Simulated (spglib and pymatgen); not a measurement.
An unreduced description of a crystal follows.

```
Ba2SiO4
1.0
   -0.14509   -12.18804    -3.78605
   -5.80089     7.31202   -10.47621
    0.08582     9.71959    -3.35874
Ba O Si
8 16 4
Direct
  0.78470   0.78425   0.64577
  0.63260   0.28425   0.88514
  0.13260   0.28425   0.27244
  0.28470   0.78425   0.81601
  0.11636   0.78425   0.25620
  0.46426   0.28425   0.32533
  0.96426   0.28425   0.49557
  0.61636   0.78425   0.86890
  0.81721   0.28425   0.83305
  0.61183   0.28425   0.14187
  0.13713   0.78425   0.99947
  0.04813   0.05410   0.07354
  0.16113   0.55410   0.98840
  0.11183   0.28425   0.97417
  0.43175   0.78425   0.44759
  0.66113   0.55410   0.68654
  0.70083   0.01440   0.06780
  0.58783   0.51440   0.15294
  0.93175   0.78425   0.30829
  0.54813   0.05410   0.37540
  0.08783   0.51440   0.45480
  0.31721   0.28425   0.69375
  0.63713   0.78425   0.16717
  0.20083   0.01440   0.76594
  0.89613   0.28425   0.76226
  0.85283   0.78425   0.37908
  0.39613   0.28425   0.92238
  0.35283   0.78425   0.21896
```

Problem. What is the symmetry of this crystal? Give space group, standard cell and sites.

Solution. Orthorhombic, point group mmm, Pearson symbol oP28; the primitive cell holds 28 atoms. Sites, in one of the equivalent choices of origin:

Space group Pnma (No. 62); a = 7.559 Å, b = 5.828 Å, c = 10.284 Å, α = 90.00°, β = 90.00°, γ = 90.00°

| atom | site | symmetry | x | y | z |
|---|---|---|---|---|---|
| Ba | 4c | .m. | 0.0081 | 0.7500 | 0.3064 |
| Ba | 4c | .m. | 0.1602 | 0.2500 | 0.0851 |
| Si | 4c | .m. | 0.2284 | 0.2500 | 0.4199 |
| O | 8d | 1 | 0.3065 | 0.0199 | 0.3491 |
| O | 4c | .m. | 0.1927 | 0.7500 | 0.0696 |
| O | 4c | .m. | 0.0127 | 0.2500 | 0.4162 |

Coordinates from mp-17612 of the Materials Project (computed, not measured). Analysis: spglib and pymatgen, 0.01 Å.
